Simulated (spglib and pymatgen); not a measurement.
# Nd$_{3}$BWO$_{9}$: a form to analyse

An unreduced description of a crystal follows.

```
CELL_PARAMETERS angstrom
     -7.59829    -2.03895     3.94077
     -7.19824     4.81170    -1.56646
     -8.91369    -5.39830    -0.33361
ATOMIC_POSITIONS crystal
  B  0.35916 0.40266 0.35123
  B  0.85916 0.40266 0.85123
  Nd 0.38073 0.12679 0.68596
  Nd 0.16813 0.67853 0.18596
  Nd 0.94400 0.75896 0.68596
  Nd 0.74856 0.32223 0.68596
  Nd 0.80030 0.48309 0.18596
  Nd 0.60486 0.04636 0.18596
  O  0.12201 0.01810 0.45316
  O  0.87267 0.92244 0.45316
  O  0.42333 0.86891 0.02684
  O  0.14179 0.88288 0.95316
  O  0.14980 0.19663 0.02684
  O  0.71730 0.60869 0.52684
  O  0.54294 0.27517 0.34300
  O  0.23990 0.35460 0.34300
  O  0.69184 0.53015 0.84300
  O  0.77701 0.26744 0.45316
  O  0.44377 0.93641 0.52684
  O  0.89245 0.78722 0.95316
  O  0.99488 0.45072 0.84300
  O  0.31933 0.57821 0.34300
  O  0.91545 0.22711 0.84300
  O  0.23745 0.53788 0.95316
  O  0.38958 0.66288 0.52684
  O  0.47752 0.14244 0.02684
  W  0.14757 0.06933 0.22949
  W  0.31424 0.73599 0.72949
```

Q: Determine the space group and list the independent atoms.

A: Hexagonal, point group 6, Pearson symbol hP28; the primitive cell holds 28 atoms. Sites, in one of the equivalent choices of origin:

Space group P6₃ (No. 173); a = b = 8.799 Å, c = 5.593 Å, α = β = 90.00°, γ = 120.00°

```json
[
 {"atom": "Nd", "site": "6c", "symmetry": "1", "x": "0.3563", "y": "0.0804", "z": "0.2036"},
 {"atom": "B", "site": "2a", "symmetry": "3..", "x": "0.0000", "y": "0.0000", "z": "0.3689"},
 {"atom": "W", "site": "2b", "symmetry": "3..", "x": "0.3333", "y": "0.6667", "z": "0.2471"},
 {"atom": "O", "site": "6c", "symmetry": "1", "x": "0.1275", "y": "0.1755", "z": "0.3606"},
 {"atom": "O", "site": "6c", "symmetry": "1", "x": "0.2060", "y": "0.4663", "z": "0.0445"},
 {"atom": "O", "site": "6c", "symmetry": "1", "x": "0.1352", "y": "0.5198", "z": "0.4708"}
]
```

The structure is the DFT-relaxed one (GGA, GGA+U or r2SCAN) of Materials Project entry mp-561272. Worked out with spglib and pymatgen to 0.01 Å.
